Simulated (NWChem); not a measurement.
Species: C3H3NOSi; SMILES N#CC1=CO[SiH2]1

```xyz
9

N      0.1408    -3.0104     0.0000
C      0.0113    -1.8553     0.0000
C     -0.1047    -0.4553     0.0000
C     -1.2028     0.3534     0.0000
O     -0.8444     1.6552     0.0000
Si     0.8340     1.1450     0.0000
H     -2.2737     0.1154     0.0000
H      1.5389     1.5831    -1.2303
H      1.5389     1.5831     1.2303
```
Atoms are numbered in this order, from 1.

All runs: NWChem. Pople sets run with spherical d functions. Geometry: optimised at PBE0/def2-SVP. GIAO values for the isolated, static molecule; σ is the absolute isotropic shielding, δ = σ(reference) − σ with the isolated reference molecule computed at the same levels (13C: tetramethylsilane, 1H: tetramethylsilane, 15N: ammonia, 17O: water, 29Si: tetramethylsilane).

Predict the results for Hartree-Fock/6-31G*. Quantities: δ N1 (ppm); δ C3 (ppm); δ C4 (ppm); δ O5 (ppm); δ Si6 (ppm); δ H7 (ppm); δ H8 (ppm).


```json
{
  "δ N1 (ppm)": "290.7",
  "δ C3 (ppm)": "80.4",
  "δ C4 (ppm)": "180.4",
  "δ O5 (ppm)": "98.4",
  "δ Si6 (ppm)": "21.1",
  "δ H7 (ppm)": "8.27",
  "δ H8 (ppm)": "5.76"
}
```
